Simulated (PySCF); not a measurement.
Gas-phase reaction: B₂H₆ + 4 NH ⇌ 2 HBNH + 2 NH₃

Energies from PySCF, thermal terms from the rigid-rotor harmonic-oscillator model, ideal gas at 1 bar. † marks an energy on the PBE0/def2-TZVP geometry and frequencies; other levels use their own. MP2 freezes the core. 6-31G* has spherical d functions here. Open shells (unrestricted): NH (multiplicity 3); the rest are closed-shell singlets. B3LYP is the form with VWN-RPA correlation. HBNH: computed as isolated molecules; such fragments, hydroxides, amides, oligomers or adducts are transient or little studied in the gas. MP2 isn't extrapolated to the basis-set limit; its ΔH°(298 K) is -1447.4 kJ in def2-SVP and -1514.0 kJ in def2-TZVPP. The harmonic model lacks anharmonicity and excited electronic states, which grow with temperature; levels with a mode under 35 cm⁻¹ are left out.

```json
[
 {"level": "B3LYP/6-31G*", "ΔE electronic, kJ": "-1407", "ΔH°(298 K), kJ": "-1342", "ΔS°(298 K), J/K": "-152", "ΔG°(1400 K), kJ": "-1118"},
 {"level": "HF/6-31G*", "ΔE electronic, kJ": "-798", "ΔH°(298 K), kJ": "-726", "ΔS°(298 K), J/K": "-155", "ΔG°(1400 K), kJ": "-495"},
 {"level": "HF/def2-TZVP†", "ΔE electronic, kJ": "-861", "ΔH°(298 K), kJ": "-797", "ΔS°(298 K), J/K": "-152", "ΔG°(1400 K), kJ": "-573"},
 {"level": "MP2/def2-SVP†", "ΔE electronic, kJ": "-1512", "ΔH°(298 K), kJ": "-1447", "ΔS°(298 K), J/K": "-152", "ΔG°(1400 K), kJ": "-1224"},
 {"level": "MP2/def2-TZVPP†", "ΔE electronic, kJ": "-1578", "ΔH°(298 K), kJ": "-1514", "ΔS°(298 K), J/K": "-152", "ΔG°(1400 K), kJ": "-1290"},
 {"level": "PBE/def2-SVP", "ΔE electronic, kJ": "-1556", "ΔH°(298 K), kJ": "-1492", "ΔS°(298 K), J/K": "-156", "ΔG°(1400 K), kJ": "-1261"},
 {"level": "PBE/def2-TZVP†", "ΔE electronic, kJ": "-1545", "ΔH°(298 K), kJ": "-1481", "ΔS°(298 K), J/K": "-152", "ΔG°(1400 K), kJ": "-1258"},
 {"level": "PBE0/def2-SVP†", "ΔE electronic, kJ": "-1463", "ΔH°(298 K), kJ": "-1399", "ΔS°(298 K), J/K": "-152", "ΔG°(1400 K), kJ": "-1175"},
 {"level": "ωB97M-V/def2-TZVP†", "ΔE electronic, kJ": "-1513", "ΔH°(298 K), kJ": "-1449", "ΔS°(298 K), J/K": "-152", "ΔG°(1400 K), kJ": "-1226"},
 {"level": "ωB97X-V/def2-TZVP†", "ΔE electronic, kJ": "-1488", "ΔH°(298 K), kJ": "-1424", "ΔS°(298 K), J/K": "-152", "ΔG°(1400 K), kJ": "-1200"}
]
```
ΔH° is lowest at MP2/def2-TZVPP† and highest at HF/6-31G*. No reference value is set beside these.
